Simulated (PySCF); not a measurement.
Gas-phase reaction: Si2H5 + 3 SiCl2 + 2 Cl2 ⇌ 5 SiHCl2

Energies from PySCF, thermal terms from the rigid-rotor harmonic-oscillator model, ideal gas at 1 bar. † marks an energy on the PBE0/def2-TZVP geometry and frequencies; other levels use their own. MP2 freezes the core. 6-31G* has spherical d functions here. Open shells (unrestricted): Si2H5 (multiplicity 2), SiHCl2 (multiplicity 2); the rest are closed-shell singlets. B3LYP is the form with VWN-RPA correlation. Si2H5, SiHCl2: computed as isolated molecules; such fragments, hydroxides, amides, oligomers or adducts are transient or little studied in the gas. MP2 isn't extrapolated to the basis-set limit; its ΔH°(298 K) is -549.0 kJ in def2-SVP and -544.4 kJ in def2-TZVPP. The harmonic model lacks anharmonicity and excited electronic states, which grow with temperature; levels with a mode under 35 cm⁻¹ are left out. Internal rotation in Si2H5 is treated as a harmonic vibration of one conformer, which makes the entropy rough.

| level | ΔE electronic, kJ | ΔH°(298 K), kJ | ΔS°(298 K), J/K | ΔG°(600 K), kJ |
|---|---|---|---|---|
| B3LYP/6-31G* | -456 | -449 | -101 | -388 |
| B3LYP/def2-TZVP† | -462 | -455 | -100 | -394 |
| BLYP/def2-TZVP† | -412 | -405 | -100 | -345 |
| HF/def2-TZVP† | -675 | -668 | -100 | -608 |
| MP2/def2-SVP† | -556 | -549 | -100 | -489 |
| MP2/def2-TZVPP† | -551 | -544 | -100 | -484 |
| PBE/def2-TZVP† | -465 | -457 | -100 | -397 |
| PBE0/def2-TZVP | -522 | -515 | -100 | -455 |
| ωB97M-V/def2-TZVP† | -447 | -440 | -100 | -380 |
ΔH° is lowest at HF/def2-TZVP† and highest at BLYP/def2-TZVP†. No reference value is set beside these.
